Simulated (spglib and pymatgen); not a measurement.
**Nd₂Zr₂O₇: one structure**

Space group Fd-3m, origin choice 1 (No. 227); a = b = c = 10.7039 Å, α = β = γ = 90.00°

```
atom  site  symmetry       x       y       z
----  ----  --------  ------  ------  ------
Nd     16d      .-3m  0.6250  0.6250  0.6250
Zr     16c      .-3m  0.1250  0.1250  0.1250
O       8b      -43m  0.5000  0.5000  0.5000
O      48f      2.mm  0.0000  0.0000  0.2096
```

**Question.** Which reflections appear in the electron diffraction pattern down [211]?

**Answer.** one of each Friedel pair, out to 0.53 1/Å (kinematic intensities, thin crystal, no double diffraction; above 0.5 % of the strongest):

```tsv
hkl	g (1/Å)	d (Å)	I (%)
1 -1 -1	0.162	6.180	0.6
2 -2 -2	0.324	3.090	100
3 -3 -3	0.485	2.060	1.2
0 4 -4	0.528	1.892	74
```

Coordinates from mp-5977 of the Materials Project (computed, not measured). Analysis: spglib and pymatgen, 0.01 Å.
